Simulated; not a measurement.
# Zr2NF2 monolayer: the cell at rest

Wanted: the relaxed cell of Zr2NF2 monolayer.

Method: DFT PBE, scalar-relativistic, plane waves, PAW; PAW set soft_1.

Most raw output is cut from this account.

## 1. The starting structure

The cell holds 5 atoms: 1 N, 2 Zr and 2 F. Cell: a = 3.300 Å, b = 3.300 Å, c = 20.000 Å, α = 90.0°, β = 90.0°, γ = 120.0°. Vacuum lies along c.

## 2. Probe on a coarse mesh

First a cheap look: the gap decides the mesh and the occupations, the pressure tells how far the cell has to move.

The program solves this slab on a cell height of its own, 33.2 Å, in place of the one typed.

Contents of input.yaml:

```yaml
crystal:
  lattice:
    - [3.3, 0.0, 0.0]
    - [-1.65, 2.85788, 0.0]
    - [0.0, 0.0, 20.0]
  atoms:
    - { symbol: "N", position: [0.0, 0.0, 0.5] }
    - { symbol: Zr, position: [0.333333, 0.666667, 0.56] }
    - { symbol: Zr, position: [0.666667, 0.333333, 0.44] }
    - { symbol: F, position: [0.666667, 0.333333, 0.6175] }
    - { symbol: F, position: [0.333333, 0.666667, 0.3825] }
  periodic: [true, true, false]
kpoints:
  mp_grid: { grid: [6, 6, 1] }
hamiltonian:
  xc: pbe
  pseudopotentials: { kind: paw, paw: { folder: soft_1 } }
scf:
  occupations: { method: gaussian, width: 0.1 }
output:
  forces: true
  stress: true
  eigenvalues: true
```

Command:

```sh
$ dft run input.yaml --threads 4 --pin off --max-ram 16384MiB --backend cpu --events-out ev --progress --plain --runs-dir out
```

It took 1.8 s on 4 threads of Arm Neoverse V2, shared host; peak memory 0.61 GiB; 5.4 s of CPU time.

This run has no spin polarisation although its electron count is odd.

This step gave:

```
gap on the k-mesh : 0 eV
area per atom     : 1.886 Å²
```

The coarse mesh shows no gap.

## 3. Rough relaxation

A rough relaxation comes first, because large forces or stress need no tight tolerances yet.

The program solves this slab on a cell height of its own, 33.2 Å, in place of the one typed.

input.yaml: that of step 2 with these lines changed.

```diff
@@ -13,3 +13,3 @@
 kpoints:
-  mp_grid: { grid: [6, 6, 1] }
+  mp_grid: { grid: [9, 9, 1] }
 hamiltonian:
@@ -23 +23,6 @@
   eigenvalues: true
+relax:
+  adjacent_minimum: "off"
+  f_tol: 0.05
+  max_steps: 80
+  cell: { stress_2d_tol: 0.02 }
```

Elapsed: 13 s, on 4 threads; peak memory 0.68 GiB.

Step by step:

```
step  energy less that of the first step (eV)  largest force component (eV/Å)
   1                                   0.0000                          2.3379
   2                                  -0.2937                          0.9956
   3                                  -0.3346                          0.1196
   4                                  -0.3336                          0.0883
   5                                  -0.3350                          0.0035
  6*                                  -0.3350                          0.0035
```

Relaxation steps marked * repeat the geometry before them on a plane-wave basis chosen anew for their cell, so energy and pressure can jump there. Relaxation step 4 was tried and not accepted.

Forces are held to the 12 operations that the run works with; a distortion that breaks them can't arise in this run.

The atoms that moved most (Å):

```
atom     dx     dy      dz  length
  F4  0.000  0.000   0.137   0.137
  F5  0.000  0.000  -0.137   0.137
 Zr3  0.000  0.000   0.041   0.041
 Zr2  0.000  0.000  -0.041   0.041
```

The relaxed structure:

```xyz
5
Lattice="3.3000 0.0000 0.0000 -1.6500 2.8579 0.0000 0.0000 0.0000 33.2000" Properties=species:S:1:pos:R:3
N     0.0000    0.0000   10.0000
Zr    0.0000    1.9053   11.1595
Zr    1.6500    0.9526    8.8405
F     1.6500    0.9526   12.4866
F     0.0000    1.9053    7.5134
```

The relaxation ends with a largest force component of 0.0035 eV/Å.

## 4. Relaxation

Harmonic phonons are second derivatives at a point where the forces vanish, and they are wanted at zero stress, so atoms and cell are relaxed first.

input.yaml, the sections that differ from step 3:

```yaml
crystal:
  lattice:
    - [3.3000078076, 0.0, 0.0]
    - [-1.6500039038, 2.8578905941, 0.0]
    - [0.0, 0.0, 33.2]
  atoms:
    - { symbol: "N", position: [0.0, 0.0, 0.3012048193] }
    - { symbol: Zr, position: [0.3333333333, 0.6666666667, 0.3361284728] }
    - { symbol: Zr, position: [0.6666666667, 0.3333333333, 0.2662811658] }
    - { symbol: F, position: [0.6666666667, 0.3333333333, 0.3761034954] }
    - { symbol: F, position: [0.3333333333, 0.6666666667, 0.2263061431] }
  periodic: [true, true, false]
kpoints:
  mp_grid: { grid: [12, 12, 1] }
relax:
  adjacent_minimum: "off"
  f_tol: 0.005
  max_steps: 80
  cell: { stress_2d_tol: 0.02 }
# hamiltonian, scf, output: as in step 3
```

Wall time 11 s (4 threads); peak memory 0.7 GiB.

Little changed from the start: no atom moved by 0.005 Å and no cell edge by 0.1 %.

Numbers from this step:

| Property | Result |
| --- | --- |
| area per atom | 1.885 Å² |

## 5. Relaxing to small forces for the phonons

Phonons need a cell at rest on their own settings, so the relaxation is repeated with tight tolerances on forces and stress on the k mesh and occupations of the first response run.

Contents of input.yaml:

```yaml
crystal:
  lattice:
    - [3.2990220218, 0.0, 0.0]
    - [-1.6495110109, 2.8570368786, 0.0]
    - [0.0, 0.0, 33.2]
  atoms:
    - { symbol: "N", position: [0.0, 0.0, 0.3012048193] }
    - { symbol: Zr, position: [0.3333333333, 0.6666666667, 0.3361762437] }
    - { symbol: Zr, position: [0.6666666667, 0.3333333333, 0.2662333948] }
    - { symbol: F, position: [0.6666666667, 0.3333333333, 0.3761308597] }
    - { symbol: F, position: [0.3333333333, 0.6666666667, 0.2262787788] }
  periodic: [true, true, false]
kpoints:
  mp_grid: { grid: [12, 12, 1] }
hamiltonian:
  xc: pbe
  pseudopotentials: { kind: paw, paw: { folder: soft_1 } }
scf:
  occupations: { method: methfessel_paxton, width: 0.2 }
output:
  forces: true
  stress: true
  eigenvalues: true
  write_density: true
  write_potential: true
  elf: true
  volumetric_format: npy
relax:
  adjacent_minimum: "off"
  f_tol: 0.001
  max_steps: 60
  cell: { stress_2d_tol: 0.002 }
```

Run time: 19 s. Hardware: 4 threads; peak memory 0.7 GiB; 74 s of CPU time.

Little changed from the start: no atom moved by 0.005 Å and no cell edge by 0.1 %.

Numbers from this step:

```
area per atom : 1.886 Å²
```

Valence density in the ac plane at fractional y = 0.333, with atoms of Zr and F within 0.2 Å of it. It is the smooth field of the valence electrons, not physical close to the nuclei.

Ten steps, logarithmic in the rise over the least value, from '0' (0.00 × 1e0 e/Å³) to '9' (5.09 × 1e0 e/Å³), each cell a mean:
```
00000000000000000
00000000000000000
00000000000000000
00000000000000000
00000000000000000
00000000000000000
00000000000000000
00000000000000000
00000000000000000
00000000000000000
00000000000000000
00000000000000000
00000000000000000
00000000000000000
21001123579998753
34444434567887643
44555444444444444
43333346789999875
23333322344544332
00000000000000000
00000000000000000
00000000000000000
00000000000000000
00000000000000000
```
Columns run along a (3.3 Å), rows up along c (33.2 Å). Atoms in or near the plane, at fractional coordinates: Zr at (0.67, 0.27), F at (0.67, 0.38).

ELF in the ac plane at fractional y = 0.333, with atoms of Zr and F within 0.2 Å of it. It is the smooth field of the valence electrons, not physical close to the nuclei.

Ten even steps from '_' (0.00) to '@' (0.73), each cell a mean:
```
__________________________________
__________________________________
__________________________________
__________________________________
__________________________________
__________________________________
__________________________________
__________________________________
__________________________________
__________________________________
__________________________________
__________________________________
__________________________________
____________________......________
::________..--**%%@@@@%%@@@@@@##++
..::------::::--==++********++==::
====++++++==----::----====--------
::::----::::::**@@@@%%####@@@@%%==
::==++++++==::....::------::::....
__........________________________
__________________________________
__________________________________
__________________________________
__________________________________
```
Columns run along a (3.3 Å), rows up along c (33.2 Å). Atoms in or near the plane, at fractional coordinates: Zr at (0.67, 0.27), F at (0.67, 0.38).

Electrostatic potential energy in the ac plane at fractional y = 0.333, with atoms of Zr and F within 0.2 Å of it. With pseudopotentials it is smooth inside the atoms' cores, unlike the true potential.

Values in eV, 24 rows by 14 columns, each cell a mean:
```
  0   0   0   0   0   0   0   0   0   0   0   0   0   0
  0   0   0   0   0   0   0   0   0   0   0   0   0   0
  0   0   0   0   0   0   0   0   0   0   0   0   0   0
  0   0   0   0   0   0   0   0   0   0   0   0   0   0
  0   0   0   0   0   0   0   0   0   0   0   0   0   0
  0   0   0   0   0   0   0   0   0   0   0   0   0   0
  0   0   0   0   0   0   0   0   0   0   0   0   0   0
  0   0   0   0   0   0   0   0   0   0   0   0   0   0
  0   0   0   0   0   0   0   0   0   0   0   0   0   0
  0   0   0   0   0   0   0   0   0   0   0   0   0   0
  0   0   0   0   0   0   0   0   0   0   0   0   0   0
  0   0   0   0   0   0   0   0   0   0   0   0   0   0
  0   0   0   0   0   0   0   0   0   0   0   0   0   0
  0   0   0   0   0   0   0   0   0   0   0   0   0   0
 -2  -2  -2  -2  -2  -2  -4 -12 -18 -20 -19 -16  -8  -2
-11 -14 -16 -16 -13  -9  -8 -11 -15 -16 -15 -13  -9  -8
 -8 -10 -11 -11  -9  -8  -8  -9 -10 -11 -11 -10  -8  -8
-11  -7  -5  -6  -9 -17 -29 -33 -33 -34 -34 -33 -32 -24
 -4  -3  -3  -3  -3  -5  -7 -10 -12 -14 -13 -11  -9  -6
  0   0   0   0   0   0   0   0  -1  -1  -1  -1   0   0
  0   0   0   0   0   0   0   0   0   0   0   0   0   0
  0   0   0   0   0   0   0   0   0   0   0   0   0   0
  0   0   0   0   0   0   0   0   0   0   0   0   0   0
  0   0   0   0   0   0   0   0   0   0   0   0   0   0
```
Columns run along a (3.3 Å; values clipped at the 3rd and 97th percentile), rows up along c (33.2 Å). Atoms in or near the plane, at fractional coordinates: Zr at (0.67, 0.27), F at (0.67, 0.38).

The largest force component left is 0.033 meV/Å, within the tolerances set.

## 6. What came out

```json
{
  "space group after relaxation (within 0.01 Å)": "P-3m1",
  "lattice constant a": "3.300 Å",
  "lattice constant b": "3.300 Å",
  "area per atom": "1.89 Å²"
}
```

**Reading.** The largest force component left is 0.033 meV/Å, within the tolerances set. The relaxation keeps the symmetry of its start, so it says nothing on stability against lower symmetry. The runs are without spin polarisation, although the cell has an odd electron count. The starting cell was built on a prototype and not taken from a measurement.

[Logs are printed without paths, hosts, clocks, repeated set-up lines and the standing remarks that a program may print on its own settings, such as how far it seeks lower states.]

[Hosts, paths, dates, database ids (printed as entryN), source tags and the programs' standing remarks are cut or masked in the printed files.]
